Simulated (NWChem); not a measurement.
System: C₄H₃FOS; SMILES Fc1cocc1S

```xyz
10

F      2.0466     0.2929     0.0000
C      0.7657     0.6123     0.0000
C      0.2275     1.8631     0.0000
O     -1.1155     1.7602     0.0000
C     -1.4386     0.4510     0.0000
C     -0.3130    -0.3264     0.0000
S     -0.0901    -2.0654     0.0000
H      0.6632     2.8574     0.0000
H     -2.4980     0.2096     0.0000
H     -1.4046    -2.3696     0.0000
```
Atoms are numbered in this order, from 1.

Computed with NWChem. Structure relaxed at the PBE0/def2-SVP level. Level: PBE0/def2-SVP with SMD (1 M gas to 1 M solution), gas-phase geometry.

For solvent water:

```yaml
solvation free energy (kcal/mol): -0.7
cavity-dispersion-structure term (kcal/mol): 4.6
dipole in solution (D): 2.39
```

Estimate the same quantities for solvent toluene.

The solvation free energy (kcal/mol) is -4.0. The cavity-dispersion-structure term (kcal/mol) comes out as -1.3 and the dipole in solution (D) comes out as 2.12.
